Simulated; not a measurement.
Planning a run of the program on CsPbBr3 (Pm-3m). The input:

```yaml
crystal:
  lattice:
    - [5.87, 0.0, 0.0]
    - [0.0, 5.87, 0.0]
    - [0.0, 0.0, 5.87]
  atoms:
    - { symbol: Cs, position: [0.0, 0.0, 0.0] }
    - { symbol: Pb, position: [0.5, 0.5, 0.5] }
    - { symbol: Br, position: [0.0, 0.5, 0.5] }
    - { symbol: Br, position: [0.5, 0.0, 0.5] }
    - { symbol: Br, position: [0.5, 0.5, 0.0] }
kpoints:
  mp_grid: { grid: [4, 4, 4] }
hamiltonian:
  xc: pbe
  pseudopotentials: { kind: paw, paw: { folder: soft_1 } }
scf:
  occupations: { method: fixed }
gw:
  n_empty_bands: 603
  ecut_chi: 150
  qp_bands: [v1, c1]
  screening: { model: contour_deformation }
  bse:
    transition_bands: [v9, c4]
    qp_source: gw
    spin: both
    broadening: 0.15
    e_max: 7
    de: 0.05
    n_excitons: 12
```

```sh
dft run input.yaml --threads 2 --pin off --max-ram 92160MiB --backend cuda --events-out ev --progress --plain --runs-dir out --devices 1 --max-vram 13GiB
```

How long will it take on 1 × NVIDIA H100 80GB HBM3 (shared by 6 runs) with 2 threads of AMD EPYC 7R13 (Zen 3), shared host, and how much memory?

It took 59 s; on shared hardware allow 29 s to 2 min. Peak host memory was 2.6 GiB. The sizes that set the cost: 3911 plane waves a state, 10 irreducible k points, 625 bands summed, 847 plane waves in the screening, 2322 rows in the electron-hole matrix and 8 SCF cycles.

The kernel grows as the square of the matrix size, and full diagonalisation as its cube.

[Paths, hosts, dates, memory and timing lines, banners, echoed tables and standing remarks are left out of the program output.]

[Logs are printed without paths, hosts, clocks, repeated set-up lines and the standing remarks that a program may print on its own settings, such as how far it seeks lower states.]

[Runs of the session that timed out or met a known fault of the program may be left out.]

[Cells called generated may have been cut or substituted from an entry of the Crystallography Open Database or the Materials Project.]

[Hosts, paths, dates, database ids (printed as entryN), source tags and the programs' standing remarks are cut or masked in the printed files.]
